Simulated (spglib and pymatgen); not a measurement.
## KPdF3: one structure

This cell was written in a non-standard basis with a shifted origin.

```cif
data_F3KPd
_chemical_formula_sum 'F3 K1 Pd1'
_space_group_name_H-M_alt 'P 1'
_space_group_IT_number 1
_cell_length_a 4.30926
_cell_length_b 6.09421
_cell_length_c 7.46386
_cell_angle_alpha 35.264
_cell_angle_beta 125.264
_cell_angle_gamma 135.000
loop_
_space_group_symop_operation_xyz
  'x, y, z'
loop_
_atom_site_label
_atom_site_type_symbol
_atom_site_fract_x
_atom_site_fract_y
_atom_site_fract_z
_atom_site_occupancy
F1 F 0.41900 0.01026 0.71571 1
F2 F 0.91900 0.51026 0.21571 1
F3 F 0.41900 0.51026 0.71571 1
K1 K 0.91900 0.01026 0.21571 1
Pd1 Pd 0.91900 0.01026 0.71571 1
```

Problem. Reduce this cell to its standard setting and name the space group.

Solution. Cubic, point group m-3m, Pearson symbol cP5, cubic perovskite structure; the primitive cell holds 5 atoms. Sites, in one of the equivalent choices of origin:

Space group Pm-3m (No. 221); a = b = c = 4.309 Å, α = β = γ = 90.00°

| atom | site | symmetry | x | y | z |
|---|---|---|---|---|---|
| K | 1b | m-3m | 0.5000 | 0.5000 | 0.5000 |
| Pd | 1a | m-3m | 0.0000 | 0.0000 | 0.0000 |
| F | 3d | 4/mm.m | 0.0000 | 0.0000 | 0.5000 |

Structure: Materials Project mp-9061, relaxed with DFT. Analysis: spglib and pymatgen, 0.01 Å.
